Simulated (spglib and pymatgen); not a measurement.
**La₂MgNi₉: a form to analyse**

```cif
data_La6Mg3Ni27
_chemical_formula_sum 'La6 Mg3 Ni27'
_space_group_name_H-M_alt 'R3m :H'
_space_group_IT_number 160
_space_group_name_Hall 'R 3 -2"'
_cell_length_a 4.99299
_cell_length_b 4.99299
_cell_length_c 24.04121
_cell_angle_alpha 90.000
_cell_angle_beta 90.000
_cell_angle_gamma 120.000
loop_
_atom_site_label
_atom_site_type_symbol
_atom_site_symmetry_multiplicity
_atom_site_Wyckoff_symbol
_atom_site_fract_x
_atom_site_fract_y
_atom_site_fract_z
_atom_site_occupancy
La1 La 3 a 0.00000 0.00000 0.00410 1
La2 La 3 a 0.00000 0.00000 0.85707 1
Mg1 Mg 3 a 0.00000 0.00000 0.14090 1
Ni1 Ni 3 a 0.00000 0.00000 0.66623 1
Ni2 Ni 3 a 0.00000 0.00000 0.33270 1
Ni3 Ni 9 b 0.16550 0.33100 0.24980 1
Ni4 Ni 9 b 0.00180 0.50090 0.08350 1
Ni5 Ni 3 a 0.00000 0.00000 0.49863 1
```

**Question.** Which lines does a powder of this crystal give with neutron radiation (λ = 1.5401 Å)?

**Answer.** Simulated powder pattern, neutron, λ = 1.5401 Å (kinematic, ideal powder, no thermal factors, coherent scattering alone; the 30 strongest lines at most, above 1 %, up to 2θ = 90°):

```csv
2θ (°),d (Å),I/Imax (%),hkl
20.85,4.256,19,(1 0 -1 1)
33.28,2.689,6.1,(1 0 -1 7)
35.93,2.496,15,(1 1 -2 0)
36.37,2.468,11,(0 1 -1 8)
41.91,2.153,28,(0 2 -2 1)
42.43,2.128,14,(2 0 -2 2)
42.62,2.119,100,(1 1 -2 6)
44.48,2.034,13,(0 2 -2 4)
45.21,2.003,31,(0 0 0 12)
45.97,1.972,46,(2 0 -2 5)
46.50,1.951,18,(0 1 -1 11)
49.78,1.830,23,(0 2 -2 7)
49.95,1.824,4.1,(1 1 -2 9)
56.36,1.631,6.5,(2 1 -3 1)
57.24,1.608,5.1,(0 2 -2 10)
60.13,1.537,5.2,(2 0 -2 11)
62.91,1.476,4.3,(2 1 -3 7)
64.59,1.441,5.7,(3 0 -3 0)
64.87,1.436,8.0,(1 2 -3 8)
66.45,1.405,13,(0 2 -2 13)
69.19,1.356,46,(0 3 -3 6)+(3 0 -3 6)
69.63,1.349,7.6,(1 1 -2 15)
69.87,1.345,13,(2 0 -2 14)
72.08,1.309,18,(1 2 -3 11)
76.18,1.248,59,(2 2 -4 0)
77.92,1.225,4.6,(2 1 -3 13)
81.18,1.183,26,(2 0 -2 17)
81.67,1.178,18,(1 1 -2 18)
87.47,1.114,5.7,(3 1 -4 8)
89.68,1.092,19,(0 2 -2 19)
```

The structure is the DFT-relaxed one (GGA, GGA+U or r2SCAN) of Materials Project entry mp-1223423. Worked out with spglib and pymatgen to 0.01 Å.
